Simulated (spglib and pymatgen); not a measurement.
An unreduced description of a crystal follows.

```yaml
crystal:
  lattice:
    - [6.50107, 0.00000, 4.64084]
    - [1.59514, 2.83392, 4.64084]
    - [-3.31078, 0.00000, 4.64084]
  atoms:
    - { symbol: Fe, position: [0.43739, 0.91071, 0.22142] }
    - { symbol: O, position: [0.71724, 0.40761, 0.72567] }
    - { symbol: O, position: [0.21414, 0.41381, 0.22257] }
    - { symbol: O, position: [0.15754, 0.41381, 0.71717] }
    - { symbol: O, position: [0.66064, 0.40761, 0.22027] }
    - { symbol: O, position: [0.18574, 0.91071, 0.27457] }
    - { symbol: O, position: [0.68904, 0.91071, 0.16827] }
    - { symbol: Sb, position: [0.93739, 0.91071, 0.22142] }
    - { symbol: Sr, position: [0.18719, 0.91071, 0.72497] }
    - { symbol: Sr, position: [0.68759, 0.91071, 0.71787] }
```

Question: Find the space group, the conventional cell and the occupied Wyckoff positions.

Answer: Monoclinic, point group 2/m, Pearson symbol mS20; the primitive cell holds 10 atoms. Sites, in one of the equivalent choices of origin:

Space group C2/m (No. 12); a = 9.8118 Å, b = 5.6678 Å, c = 5.7008 Å, α = γ = 90.00°, β = 125.50°

```json
[
 {"atom": "Sr", "site": "4i", "symmetry": "m", "x": "0.2502", "y": "0.0000", "z": "0.7467"},
 {"atom": "Fe", "site": "2a", "symmetry": "2/m", "x": "0.0000", "y": "0.0000", "z": "0.0000"},
 {"atom": "Sb", "site": "2d", "symmetry": "2/m", "x": "0.0000", "y": "0.5000", "z": "0.5000"},
 {"atom": "O", "site": "4i", "symmetry": "m", "x": "0.2516", "y": "0.0000", "z": "0.1985"},
 {"atom": "O", "site": "8j", "symmetry": "1", "x": "0.0283", "y": "0.2515", "z": "0.2810"}
]
```

Structure: Materials Project mp-1218824, relaxed with DFT. (spglib and pymatgen; tolerance 0.01 Å.)
